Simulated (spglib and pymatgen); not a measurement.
## PrGeIr in Pnma

```cif
data_Ge4Ir4Pr4
_chemical_formula_sum 'Pr4 Ge4 Ir4'
_space_group_name_H-M_alt 'Pnma'
_space_group_IT_number 62
_space_group_name_Hall '-P 2ac 2n'
_cell_length_a 7.39683
_cell_length_b 4.49760
_cell_length_c 7.25899
_cell_angle_alpha 90.000
_cell_angle_beta 90.000
_cell_angle_gamma 90.000
loop_
_space_group_symop_operation_xyz
  'x, y, z'
  '-x, -y, -z'
  '-x+1/2, -y, z+1/2'
  'x+1/2, y, -z+1/2'
  'x+1/2, -y+1/2, -z+1/2'
  '-x+1/2, y+1/2, z+1/2'
  '-x, y+1/2, -z'
  'x, -y+1/2, z'
loop_
_atom_site_label
_atom_site_type_symbol
_atom_site_symmetry_multiplicity
_atom_site_Wyckoff_symbol
_atom_site_fract_x
_atom_site_fract_y
_atom_site_fract_z
_atom_site_occupancy
Pr1 Pr 4 c 0.01832 0.75000 0.32247 1
Ge1 Ge 4 c 0.30599 0.25000 0.38966 1
Ir1 Ir 4 c 0.14417 0.25000 0.07248 1
```

Question: How many optical modes are there at Γ, of which symmetry, and which show in IR and Raman spectra?

Answer: Point group mmm, 12 atoms in the primitive cell, 36 modes. Γ = 6Ag + 3B1g + 6B2g + 3B3g + 3Au + 6B1u + 3B2u + 6B3u. Acoustic: B1u + B2u + B3u. IR active: 5B1u + 2B2u + 5B3u. Raman active: 6Ag + 3B1g + 6B2g + 3B3g. Silent: 3Au. (Labels as in phonopy's character tables, standard setting.)

Coordinates from mp-1103320 of the Materials Project (computed, not measured). Worked out with spglib and pymatgen to 0.01 Å.
